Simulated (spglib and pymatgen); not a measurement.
CsP$_{2}$H$_{3}$O$_{6}$: one structure

This cell was written in a non-standard basis with a shifted origin.

```
CsP2H3O6
1.0
   10.70464     1.65752    -3.24826
   -7.53026     4.55048     0.50455
   -1.14774     7.23982     3.88055
Cs H O P
2 6 12 4
Direct
  0.23229   0.37180   0.27966
  0.62689   0.35720   0.21666
  0.26199   0.90060   0.78776
  0.13589   0.37310   0.63086
  0.59719   0.82840   0.70856
  0.10449   0.86440   0.24246
  0.72329   0.35590   0.86546
  0.75469   0.86460   0.25386
  0.70779   0.94190   0.80676
  0.59309   0.56760   0.41836
  0.15359   0.18260   0.77706
  0.72659   0.21940   0.98566
  0.15139   0.78710   0.68956
  0.26609   0.16140   0.07796
  0.50779   0.73510   0.64276
  0.35139   0.99390   0.85356
  0.70559   0.54640   0.71926
  0.93649   0.19360   0.06916
  0.92269   0.53540   0.42716
  0.13259   0.50960   0.51066
  0.52159   0.37890   0.68636
  0.33759   0.35010   0.80996
  0.91569   0.33050   0.63506
  0.94349   0.39850   0.86126
```

Question: What is the symmetry of this crystal? Give space group, standard cell and sites.

Answer: Triclinic, point group -1, Pearson symbol aP24; the primitive cell holds 24 atoms. Sites, in one of the equivalent choices of origin:

Space group P-1 (No. 2); a = 7.493 Å, b = 7.705 Å, c = 7.977 Å, α = 87.72°, β = 64.76°, γ = 61.34°

```tsv
atom	site	symmetry	x	y	z
Cs	2i	1	0.4612	0.2046	0.2361
H	2i	1	0.9942	0.1750	0.1807
H	2i	1	0.4243	0.7037	0.2433
H	2i	1	0.1087	0.3023	0.6850
P	2i	1	0.0474	0.9224	0.3606
P	2i	1	0.1471	0.4799	0.8668
O	2i	1	0.1530	0.0941	0.6230
O	2i	1	0.1267	0.0396	0.2098
O	2i	1	0.2652	0.7076	0.3130
O	2i	1	0.6360	0.7008	0.1422
O	2i	1	0.8499	0.3222	0.1432
O	2i	1	0.0924	0.4421	0.7046
```

The structure is the DFT-relaxed one (GGA, GGA+U or r2SCAN) of Materials Project entry mp-1191996. (spglib and pymatgen; tolerance 0.01 Å.)
